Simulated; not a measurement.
A run for the program: R-wB97M-V/def2-TZVPPD on PH3 (SMILES P). Files ending in .json are basis or fitting sets from the Basis Set Exchange.

Input for the program:
```yaml
crystal:
  periodic: [false, false, false]
  atoms:
    - {symbol: P, position_ang: [-0.56684212, -0.29835991, 0.01333180]}
    - {symbol: H, position_ang: [-0.58361904, -0.45658867, -1.39713264]}
    - {symbol: H, position_ang: [-1.60489288, 0.66495998, 0.01556247]}
    - {symbol: H, position_ang: [0.46467705, 0.67164931, -0.00980295]}
basis:
  gaussian:
    orbitals: def2-TZVPPD.json
hamiltonian:
  xc: {name: wB97M-V}
scf: {lower_state_search: off}
```

Output:

```
Functional definition: wB97M-V
[...]
these checks for a lower state are left out or cut short: stability, starts, cluster_reference, orbital_swaps, neighbouring_geometries, increment
integrals: 0.03 GiB planned
502 factors; their error is unknown
integrals: 0.06 GiB planned
148 factors; integrals over basis functions are off by at most 2.3e-5 eV
mean field: 0.30 GiB planned
mean field evaluation 1: about -9336.4478 eV, gradient 7.1e0 eV
mean field evaluation 2: about -9336.6308 eV, gradient 3.4e0 eV
mean field evaluation 4: about -9336.6599 eV, gradient 1.7e-1 eV
mean field evaluation 8: about -9336.6612 eV, gradient 3.2e-2 eV
mean field evaluation 16: about -9336.6612 eV, gradient 2.3e-6 eV
mean field -9336.66120159 eV, -343.1159705423 hartree, gradient 2.3e-6 eV, S^2 0.000000; 0 other end points of the search recorded, 0 dependent functions left out
reference -9336.66123604 eV, -343.1159718080 hartree; 9, 9 occupied and 90, 90 virtual orbitals, 502 factors
Total energy: -9336.66123604 eV, -343.1159718080 hartree
Checks for a lower state left out: stability, starts, cluster_reference, orbital_swaps, neighbouring_geometries, increment
```

The calculation finished and met its thresholds.

Cost: very roughly 1.6 core-seconds.
